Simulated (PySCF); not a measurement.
Gas-phase reaction: 3 SnH₂ + 2 NH₃ → 3 SnH₄ + N₂

Method: PySCF energies plus ideal-gas RRHO corrections (1 bar). † marks an energy on the PBE0/def2-TZVP geometry and frequencies. MP2 and CCSD(T) freeze the core. All species are closed-shell singlets. Sn: scalar-relativistic def2 core potential, no spin-orbit coupling. SnH₂: computed as isolated molecules; such fragments, hydroxides, amides, oligomers or adducts are transient or little studied in the gas. MP2 isn't extrapolated to the basis-set limit; its ΔH°(298 K) is -254.3 kJ in def2-SVP and -188.0 kJ in def2-TZVPP. CCSD(T) isn't extrapolated to the basis-set limit; its ΔH°(298 K) is -226.5 kJ in def2-SVP and -198.6 kJ in def2-TZVPP. The harmonic model lacks anharmonicity and excited electronic states, which grow with temperature; levels with a mode under 35 cm⁻¹ are left out.

ΔH° and ΔS° at 298 K: BLYP/def2-TZVP† -104 kJ, -196 J/K; CCSD(T)/def2-SVP† -227 kJ, -196 J/K; CCSD(T)/def2-TZVPP† -199 kJ, -196 J/K; MP2/def2-SVP† -254 kJ, -196 J/K.

Q: With the heat capacities included, give log10 K (1 bar) at 800, 1200, 1600, 1800, 2500 K from BLYP/def2-TZVP†, CCSD(T)/def2-SVP†, CCSD(T)/def2-TZVPP†, MP2/def2-SVP†.

A: 
| T (K) | BLYP/def2-TZVP† | CCSD(T)/def2-SVP† | CCSD(T)/def2-TZVPP† | MP2/def2-SVP† |
|---|---|---|---|---|
| 800 | -3.2 | 4.8 | 3.0 | 6.6 |
| 1200 | -5.0 | 0.3 | -0.9 | 1.5 |
| 1600 | -5.8 | -1.8 | -2.7 | -0.9 |
| 1800 | -6.0 | -2.5 | -3.3 | -1.6 |
| 2500 | -6.4 | -3.8 | -4.4 | -3.2 |
